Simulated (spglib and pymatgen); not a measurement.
# RbTi2(PO4)3 structure problem

This cell was written in a non-standard basis with a shifted origin.

```
RbTi2(PO4)3
1.0
   -0.06179   -16.08577     4.09896
    4.74096    -7.24332    -3.42802
    3.11733     8.74221     0.74142
O P Rb Ti
24 6 2 4
Cartesian
  1.40621  -4.52626   1.54561
  2.45823  -9.18244   0.73488
  2.93598 -11.41728   2.17561
  2.57685  -6.70849  -0.01619
  5.13818  -8.65217   0.48234
  7.19761  -1.78439  -1.77280
  6.19329  -6.80211  -0.81391
  3.46256  -4.16471  -0.22401
  4.51766  -2.31465  -1.52026
  3.50868   0.80276   0.84448
  5.61456 -10.87569   2.32645
  6.65808 -15.63532   0.88543
  0.85348 -11.00039   3.51550
  4.94166  -6.19697   1.27729
  3.97949 -16.17691   0.73459
  3.99961  -8.80889   2.97356
  5.23932   0.21936  -0.92324
  4.71419  -4.76986  -2.31521
  4.41653 -11.18619  -0.11469
  3.92757  -3.99403   2.46773
  0.98731   0.27052  -0.07764
  7.07900  -4.25834  -1.02173
  2.20421 -13.19407   3.76423
  2.64888  -6.61520   2.72483
  1.69748 -12.08713   2.81239
  3.82947  -3.69227  -1.64886
  5.01712   0.65686   0.54214
  4.63873 -11.62353  -1.58011
  5.82630  -7.27458   0.61096
  3.15554  -7.72201   3.67665
  2.45744  -1.86175   1.19505
  4.79703 -13.52630   1.53052
  5.50283 -17.04526   1.63172
  4.09122 -10.00734   1.42931
  1.75164   1.65721   1.09384
  3.16325  -5.38071   1.29625
```

**Question.** Reduce this cell to its standard setting and name the space group.

**Answer.** Trigonal, point group -3m, Pearson symbol hR36; the primitive cell holds 36 atoms. Sites, in one of the equivalent choices of origin:

Space group R-3c, hexagonal axes (No. 167); a = 8.439 Å, b = 8.439 Å, c = 23.803 Å, α = 90.00°, β = 90.00°, γ = 120.00°

| atom | site | symmetry | x | y | z |
|---|---|---|---|---|---|
| Rb | 6b | -3. | 0.0000 | 0.0000 | 0.0000 |
| Ti | 12c | 3. | 0.0000 | 0.0000 | 0.1508 |
| P | 18e | .2 | 0.2798 | 0.2798 | 0.2500 |
| O | 36f | 1 | 0.1486 | 0.2109 | 0.1991 |
| O | 36f | 1 | 0.2008 | 0.0311 | 0.1014 |

The structure is the DFT-relaxed one (GGA, GGA+U or r2SCAN) of Materials Project entry mp-6125. Analysis: spglib and pymatgen, 0.01 Å.
